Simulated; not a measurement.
## Convergence test for the (101) slab of Be3P2 (parent structure as set up here; 10 atoms in the cell)

```xyz
10
Lattice="3.4701 0.0000 0.0000 1.7351 6.1860 0.0000 0.0000 0.0000 20.2020" Properties=species:S:1:pos:R:3 pbc="T T T"
Be     3.8345     5.2973     9.5236
Be     2.0994     3.1423     9.4719
Be     0.3643     1.2662     9.5753
Be     2.0994     3.8373    12.1504
Be     3.8345     1.6824    12.0987
Be     3.8345     5.9923    12.2020
P      2.0994     1.2505     8.4205
P      2.0994     4.6180     8.0000
P      2.0994     5.9766    11.0472
P      3.8345     3.1581    10.6268
```

Method: LDA (PW92), default PAW files made with PBE (plane waves).

The starting cell was generated: these elements placed on a structure prototype, without a prior relaxation; it need not be a known phase or ordering of this composition. The slab is cut from that crystal, and its faces are unrelaxed. Spin polarisation is off, though cut faces can carry moments; the slab shows no gap. The two faces of this cut differ, and no dipole correction was used. In the base run, forces exceed 1 eV/Å.

Held fixed: basis.ecutwfc = 420 eV; kpoints.mp_grid.grid = 8 8 1; hamiltonian.xc = lda; hamiltonian.pseudopotentials = {kind: paw} (the program's default PAW files); scf.occupations.method = gaussian; scf.occupations.width = 0.272 eV.

ΔF is the free energy per atom less that of the last row (28.0).

| vacuum between outermost atoms (Å) | ΔF (meV/atom) | largest force (eV/Å) | plane waves | iterations |
|---|---|---|---|---|
| 3.0 | -68.5 | 2.057 | 3029 | 8 |
| 4.0 | -1.97 | 1.910 | 3455 | 8 |
| 5.0 | 0.78 | 1.857 | 3863 | 9 |
| 6.0 | -1.50 | 1.866 | 4291 | 8 |
| 8.0 | -2.2 | 1.854 | 5149 | 8 |
| 10.0 | -1.54 | 1.845 | 5959 | 8 |
| 12.0 | -1.08 | 1.839 | 6803 | 8 |
| 15.0 | -0.67 | 1.834 | 8089 | 8 |
| 16.0 | -0.57 | 1.833 | 8479 | 8 |
| 18.0 | -0.41 | 1.831 | 9331 | 8 |
| 22.0 | -0.20 | 1.828 | 11023 | 8 |
| 28.0 | 0.00 | 1.826 | 13519 | 8 |

Keys are those of the program.
